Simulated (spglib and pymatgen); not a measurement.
```cif
data_Co16Dy64Mg16
_chemical_formula_sum 'Dy64 Mg16 Co16'
_space_group_name_H-M_alt 'F-43m'
_space_group_IT_number 216
_space_group_name_Hall 'F -4 2 3'
_cell_length_a 13.48018
_cell_length_b 13.48018
_cell_length_c 13.48018
_cell_angle_alpha 90.000
_cell_angle_beta 90.000
_cell_angle_gamma 90.000
loop_
_atom_site_label
_atom_site_type_symbol
_atom_site_symmetry_multiplicity
_atom_site_Wyckoff_symbol
_atom_site_fract_x
_atom_site_fract_y
_atom_site_fract_z
_atom_site_occupancy
Dy1 Dy 24 f 0.00000 0.00000 0.31364 1
Dy2 Dy 24 g 0.06197 0.25000 0.25000 1
Dy3 Dy 16 e 0.84383 0.84383 0.84383 1
Mg1 Mg 16 e 0.07864 0.07864 0.07864 1
Co1 Co 16 e 0.64052 0.64052 0.64052 1
```

Problem. Decompose the zone-centre vibrations into irreducible representations and say which are IR or Raman active.

Solution. Point group -43m, 24 atoms in the primitive cell, 72 modes. Γ = 5A1 + 5E + 7T1 + 12T2. Acoustic: T2. IR active: 11T2. Raman active: 5A1 + 5E + 11T2. Silent: 7T1. (Labels as in phonopy's character tables, standard setting.)

Structure: Materials Project mp-1212913, relaxed with DFT. Worked out with spglib and pymatgen to 0.01 Å.
